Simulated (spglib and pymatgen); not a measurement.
# La₃HfGa₅O₁₄ in P321

Space group P321 (No. 150); a = 8.353 Å, b = 8.353 Å, c = 5.204 Å, α = 90.00°, β = 90.00°, γ = 120.00°

```tsv
atom	site	symmetry	x	y	z
La	3e	.2.	0.0000	0.5740	0.0000
Hf	1a	32.	0.0000	0.0000	0.0000
Ga	2d	3..	0.6667	0.3333	0.4703
Ga	3f	.2.	0.7559	0.7559	0.5000
O	6g	1	0.1474	0.2268	0.2425
O	2d	3..	0.3333	0.6667	0.1802
O	6g	1	0.4576	0.1465	0.3016
```

In the conventional cell, repeated periodically, the La atom at (0.0000, 0.5740, 0.0000) of the first cell is replaced by Sc; no atom relaxes.

### Question
Give the symmetry of the changed crystal and its independent sites.

### Answer
Monoclinic, point group 2 (order 2, from 6), Pearson symbol mS46. Sites in one of the equivalent settings:

Space group C2 (No. 5); a = 14.4680 Å, b = 8.3531 Å, c = 5.2043 Å, α = 90.00°, β = 90.00°, γ = 90.00°

```tsv
atom	site	symmetry	x	y	z
La	4c	1	0.2130	0.2130	0.0000
Sc	2a	2	0.0000	0.5740	0.0000
Hf	2a	2	0.0000	0.0000	0.0000
Ga	4c	1	0.3333	0.0000	0.4703
Ga	4c	1	0.3779	0.3779	0.5000
Ga	2b	2	0.5000	0.7441	0.5000
O	4c	1	0.0737	0.1531	0.2425
O	4c	1	0.1134	0.0340	0.7575
O	4c	1	0.0397	0.8129	0.2425
O	4c	1	0.1667	0.5000	0.1802
O	4c	1	0.2712	0.4177	0.6984
O	4c	1	0.0733	0.3844	0.6984
O	4c	1	0.3444	0.1979	0.3017
```

The structure is the DFT-relaxed one (GGA, GGA+U or r2SCAN) of Materials Project entry mp-1211281. Worked out with spglib and pymatgen to 0.01 Å.
